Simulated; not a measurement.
Starting geometry of a relaxation: Al2(mu-Me)2H4 (intended: bonds 1 Al–Al, 4 Al–C, 4 Al–H, 6 C–H), positions of Al2 and C3 exchanged.

```xyz
14

Al     1.2806    -0.0142     0.3606
Al     0.0346     1.6531    -0.2089
C     -1.2941     0.0120     0.3350
H      0.8857     2.3198     0.0136
H     -0.8440     2.2790     0.0329
H      0.0235     1.5758    -1.3160
H      1.6666    -0.0365     1.8611
H      2.4154    -0.0512    -0.7008
C     -0.0327    -1.6564    -0.2022
H     -0.8891    -2.3302    -0.0277
H      0.8356    -2.2816     0.0758
H      0.0294    -1.5607    -1.3042
H     -1.7028     0.0554     1.8285
H     -2.4086     0.0358    -0.7475
```
Charge 0, spin multiplicity 1.

Task: What does the optimisation end at, by PBE0/def2-TZVP, restricted as run?

Result: After 38 energy evaluations the energy has fallen by 455.3 kcal/mol and it rearranges. Against the start: No longer counted as bonds: Al1–C9 (2.18 → 3.10 Å). Newly counted as bonds: Al1–C3 (2.57 → 2.15 Å), Al1–H4 (2.39 → 1.73 Å), C3–C9 (2.16 → 1.53 Å), C3–H13 (1.55 → 1.10 Å), C3–H14 (1.55 → 1.10 Å). The end point (Cs): minimum.

Final geometry:
Bonds (Å): Al1–Al2 2.569, Al1–C3 2.148, Al1–H4 1.733, Al1–H7 1.582, Al1–H8 1.581, Al2–C3 2.148, Al2–H4 1.733, Al2–H5 1.582, Al2–H6 1.581, C3–C9 1.532, C3–H13 1.104, C3–H14 1.104, C9–H10 1.093, C9–H11 1.091, C9–H12 1.091; angles (°): Al2–Al1–C3 53.3, Al2–Al1–H4 42.2, Al2–Al1–H7 112.5, Al2–Al1–H8 121.8, C3–Al1–H4 95.0, C3–Al1–H7 110.5, C3–Al1–H8 105.7, H4–Al1–H7 107.0, H4–Al1–H8 108.9, H7–Al1–H8 125.5, Al1–Al2–C3 53.3, Al1–Al2–H4 42.2, Al1–Al2–H5 112.5, Al1–Al2–H6 121.8, C3–Al2–H4 95.0, C3–Al2–H5 110.5, C3–Al2–H6 105.6, H4–Al2–H5 107.0, H4–Al2–H6 109.0, H5–Al2–H6 125.5, Al1–C3–Al2 73.4, Al1–C3–C9 113.8, Al1–C3–H13 78.7, Al1–C3–H14 134.7, Al2–C3–C9 114.0, Al2–C3–H13 134.6, Al2–C3–H14 78.4, C9–C3–H13 109.8, C9–C3–H14 109.7, H13–C3–H14 97.8, Al1–H4–Al2 95.6, C3–C9–H10 111.5, C3–C9–H11 111.2, C3–C9–H12 111.2, H10–C9–H11 107.9, H10–C9–H12 107.9, H11–C9–H12 107.0.

Another start of this set ends 6.34 kcal/mol lower at this level (the intended structure, bonds 1 Al–Al, 4 Al–C, 4 Al–H, 6 C–H; C2v). Bonds are judged by distance (1.2 times the sum of covalent radii, 1.32 for bridging hydrogen, 1.5 where pieces are held stiffly; atoms across a flat four-ring of two O, N, S or halogen bridges, and doubly bridged s-block atoms, are not joined).
